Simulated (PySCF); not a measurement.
Gas-phase reaction: 3 SiF3NH2 + H3SiNH2 → Si(NH2)4 + 3 F2 + 3 SiHF

Computed with PySCF (xtb for GFN2) and rigid-rotor harmonic-oscillator thermochemistry at 1 bar. † marks an energy on the PBE0/def2-TZVP geometry and frequencies; other levels use their own. MP2 freezes the core. 6-31G* has spherical d functions here. All species are closed-shell singlets. SiF3NH2, H3SiNH2, Si(NH2)4, SiHF: computed as isolated molecules; such fragments, hydroxides, amides, oligomers or adducts are transient or little studied in the gas. MP2 isn't extrapolated to the basis-set limit; its ΔH°(298 K) is 3117.7 kJ in def2-SVP and 3265.7 kJ in def2-TZVPP. The harmonic model lacks anharmonicity and excited electronic states, which grow with temperature; levels with a mode under 35 cm⁻¹ are left out. Internal rotation in SiF3NH2, H3SiNH2, Si(NH2)4 is treated as a harmonic vibration of one conformer, which makes the entropy rough.

ΔH° and ΔS° at 298 K: BLYP/def2-TZVP† 2899 kJ, 414 J/K; GFN2-xTB 2599 kJ, 410 J/K; HF/6-31G* 3222 kJ, 410 J/K; HF/def2-TZVP† 3321 kJ, 414 J/K; MP2/def2-TZVPP† 3266 kJ, 414 J/K.

### Question
With the heat capacities included, give log10 K (1 bar) at 500, 800, 1200, 2000, 2500 K from BLYP/def2-TZVP†, GFN2-xTB, HF/6-31G*, HF/def2-TZVP†, MP2/def2-TZVPP†.

### Answer
```
T (K)  BLYP/def2-TZVP†  GFN2-xTB  HF/6-31G*  HF/def2-TZVP†  MP2/def2-TZVPP†
-----  ---------------  --------  ---------  -------------  ---------------
500             -281.3    -250.2     -315.3         -325.3           -319.5
800             -167.9    -148.5     -189.2         -195.4           -191.8
1200            -105.1     -92.2     -119.4         -123.4           -121.0
2000             -55.1     -47.5      -63.8          -66.1            -64.7
2500             -40.3     -34.2      -47.3          -49.1            -47.9
```
